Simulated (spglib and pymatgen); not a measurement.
Film: KTcO4, I4₁/a, origin choice 1 (No. 88), a = b = 5.6346 Å, c = 12.6086 Å, α = β = γ = 90.00°.

Substrate: GaAs, F-43m (No. 216), a = b = c = 5.7502 Å, α = β = γ = 90.00°; face (110).

### Question
Find a small coincidence cell for low-index faces of KTcO4 on GaAs (110), and its misfit.

### Answer
One answer among several that fit: lattice matching after Zur and McGill, cells up to 250 Å², about 3 % in length and 1 % in angle, strain as put on the film; geometry alone, chemistry at the interface ignored.

| film face | film meshes | substrate meshes | area (Å²) | side 1 (Å) | side 2 (Å) | angle (°) | strain 1 (%) | strain 2 (%) |
|---|---|---|---|---|---|---|---|---|
| (001) | 5 | 7 | 163.7 | 5.75 | 28.46 | 90.0 | +2.1 | +1.0 |
| (100) | none | – | – | – | – | – | – | – |
| (110) | none | – | – | – | – | – | – | – |
| (101) | 4 | 7 | 163.7 | 5.75 | 28.46 | 90.0 | +2.1 | +3.0 |

GaAs: Coordinates from mp-2534 of the Materials Project (computed, not measured).

Coordinates from mp-7621 of the Materials Project (computed, not measured). (spglib and pymatgen; tolerance 0.01 Å.)
